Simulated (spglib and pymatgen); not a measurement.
# Cu4As2O9: one structure

The cell below is in an arbitrary setting: basis, origin, orientation and order of atoms are not standard.

```
CELL_PARAMETERS angstrom
     -1.05168     7.59773     0.00000
      2.20532     5.89507     7.43625
      4.20156    -5.89507    -7.43625
ATOMIC_POSITIONS crystal
  As 0.02940 0.28083 0.35909
  As 0.43080 0.28403 0.18609
  As 0.35050 0.65133 0.99329
  As 0.10970 0.91353 0.55189
  Cu 0.85320 0.87763 0.13529
  Cu 0.93890 0.43493 0.97549
  Cu 0.02510 0.92893 0.83339
  Cu 0.87300 0.40153 0.64839
  Cu 0.58720 0.16333 0.89679
  Cu 0.52130 0.12993 0.56969
  Cu 0.60700 0.68723 0.40989
  Cu 0.43510 0.63593 0.71179
  O  0.54820 0.40833 0.88899
  O  0.10450 0.60933 0.91369
  O  0.91200 0.15653 0.65619
  O  0.30700 0.28483 0.46629
  O  0.47010 0.81703 0.27849
  O  0.74460 0.58743 0.86829
  O  0.35570 0.95553 0.63149
  O  0.54660 0.44323 0.46969
  O  0.31730 0.79003 0.93579
  O  0.89110 0.55273 0.51359
  O  0.56910 0.01213 0.03159
  O  0.99400 0.15633 0.39929
  O  0.46620 0.40853 0.14589
  O  0.15320 0.28003 0.07889
  O  0.91360 0.12163 0.07549
  O  0.14290 0.77483 0.60939
  O  0.99010 0.74783 0.26669
  O  0.71560 0.97743 0.67689
```

### Question
Find the space group, the conventional cell and the occupied Wyckoff positions.

### Answer
Triclinic, point group -1, Pearson symbol aP30; the primitive cell holds 30 atoms. Sites, in one of the equivalent choices of origin:

Space group P-1 (No. 2); a = 6.4069 Å, b = 7.6702 Å, c = 8.2534 Å, α = 98.74°, β = 112.44°, γ = 97.88°

| atom | site | symmetry | x | y | z |
|---|---|---|---|---|---|
| Cu | 2i | 1 | 0.3809 | 0.6138 | 0.2567 |
| Cu | 2i | 1 | 0.1465 | 0.8807 | 0.0857 |
| Cu | 2i | 1 | 0.6525 | 0.1584 | 0.4496 |
| Cu | 2i | 1 | 0.0952 | 0.3556 | 0.7325 |
| As | 2i | 1 | 0.1311 | 0.2314 | 0.3518 |
| As | 2i | 1 | 0.5016 | 0.2888 | 0.0881 |
| O | 2i | 1 | 0.4976 | 0.1144 | 0.1913 |
| O | 2i | 1 | 0.3741 | 0.1724 | 0.4905 |
| O | 2i | 1 | 0.7703 | 0.6903 | 0.0293 |
| O | 2i | 1 | 0.6261 | 0.4889 | 0.2528 |
| O | 2i | 1 | 0.3392 | 0.7198 | 0.0363 |
| O | 2i | 1 | 0.9924 | 0.0684 | 0.1556 |
| O | 2i | 1 | 0.1950 | 0.7762 | 0.2907 |
| O | 2i | 1 | 0.0346 | 0.7687 | 0.5287 |
| O | 2i | 1 | 0.1731 | 0.4398 | 0.3142 |

Coordinates from mp-559159 of the Materials Project (computed, not measured). Worked out with spglib and pymatgen to 0.01 Å.
